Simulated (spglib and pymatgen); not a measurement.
## KEu₂Cd₂Sb₃: a form to analyse

```cif
data_Cd8Eu8K4Sb12
_chemical_formula_sum 'K4 Eu8 Cd8 Sb12'
_space_group_name_H-M_alt 'Pnma'
_space_group_IT_number 62
_space_group_name_Hall '-P 2ac 2n'
_cell_length_a 12.65911
_cell_length_b 4.87896
_cell_length_c 16.29576
_cell_angle_alpha 90.000
_cell_angle_beta 90.000
_cell_angle_gamma 90.000
loop_
_space_group_symop_operation_xyz
  'x, y, z'
  '-x, -y, -z'
  '-x+1/2, -y, z+1/2'
  'x+1/2, y, -z+1/2'
  'x+1/2, -y+1/2, -z+1/2'
  '-x+1/2, y+1/2, z+1/2'
  '-x, y+1/2, -z'
  'x, -y+1/2, z'
loop_
_atom_site_label
_atom_site_type_symbol
_atom_site_symmetry_multiplicity
_atom_site_Wyckoff_symbol
_atom_site_fract_x
_atom_site_fract_y
_atom_site_fract_z
_atom_site_occupancy
K1 K 4 c 0.40780 0.25000 0.45390 1
Eu1 Eu 4 c 0.10040 0.25000 0.57610 1
Eu2 Eu 4 c 0.13570 0.75000 0.21970 1
Cd1 Cd 4 c 0.19730 0.75000 0.42380 1
Cd2 Cd 4 c 0.37040 0.25000 0.21950 1
Sb1 Sb 4 c 0.07850 0.25000 0.37260 1
Sb2 Sb 4 c 0.12260 0.25000 0.80780 1
Sb3 Sb 4 c 0.21090 0.25000 0.08730 1
```

Q: Which lines does a powder of this crystal give with Fe Kα radiation (λ = 1.93735 Å)?

A: Simulated powder pattern, Fe Kα, λ = 1.93735 Å (kinematic, ideal powder, no thermal factors, no anomalous dispersion; the 30 strongest lines at most, above 1 %, up to 2θ = 90°):

```csv
2θ (°),d (Å),I/Imax (%),hkl
11.12,9.997,66,(101)
13.66,8.148,14,(002)
23.92,4.674,9.8,(011)
25.53,4.385,9.3,(111)
32.22,3.491,29,(212)
35.65,3.165,37,(400)
35.75,3.156,22,(105)
36.03,3.132,76,(311)
37.21,3.036,100,(114)
38.34,2.950,21,(402)
40.43,2.804,55,(214)
41.49,2.735,10,(403)
41.79,2.716,18,(006)
42.79,2.655,11,(410)
43.39,2.621,12,(411)
45.36,2.512,62,(314)
46.79,2.439,66,(020)
50.28,2.280,36,(315)
50.51,2.270,11,(405)
53.12,2.166,13,(512)
55.85,2.068,10,(316)
60.18,1.932,17,(420)
60.25,1.930,10,(125)
62.03,1.880,11,(422)
64.52,1.815,10,(026)
78.30,1.534,12,(1 1 10)
79.75,1.511,8.2,(331)
80.46,1.500,12,(134)
84.67,1.438,11,(716)
85.87,1.422,11,(334)
```

Structure: Materials Project mp-1204226, relaxed with DFT. Analysis: spglib and pymatgen, 0.01 Å.
